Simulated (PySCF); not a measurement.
Gas-phase reaction: 2 CH3SiH2 + 2 Cl ⇌ (CH3)2SiCl2 + SiH4

Computed with PySCF and rigid-rotor harmonic-oscillator thermochemistry at 1 bar. † marks an energy on the PBE0/def2-TZVP geometry and frequencies. MP2 freezes the core. Open shells (unrestricted): CH3SiH2 (multiplicity 2), Cl (multiplicity 2); the rest are closed-shell singlets. Spin-orbit splitting is ignored; it lowers the true energy and changes the entropy of Cl. B3LYP is the form with VWN-RPA correlation. CH3SiH2: computed as isolated molecules; such fragments, hydroxides, amides, oligomers or adducts are transient or little studied in the gas. MP2 isn't extrapolated to the basis-set limit.

HF/def2-TZVP† gives ΔH°(298 K) = -724 kJ.

Task: What do BLYP/def2-TZVP†, B3LYP/def2-TZVP†, MP2/def2-TZVPP† give?

Result: BLYP/def2-TZVP†: -887 kJ; B3LYP/def2-TZVP†: -905 kJ; MP2/def2-TZVPP†: -981 kJ. For scale, ΔH°(298 K) is -724 kJ at this level, -983 kJ at ωB97M-V/def2-TZVP†, and runs from -1068 to -700 kJ over the 19 levels computed.
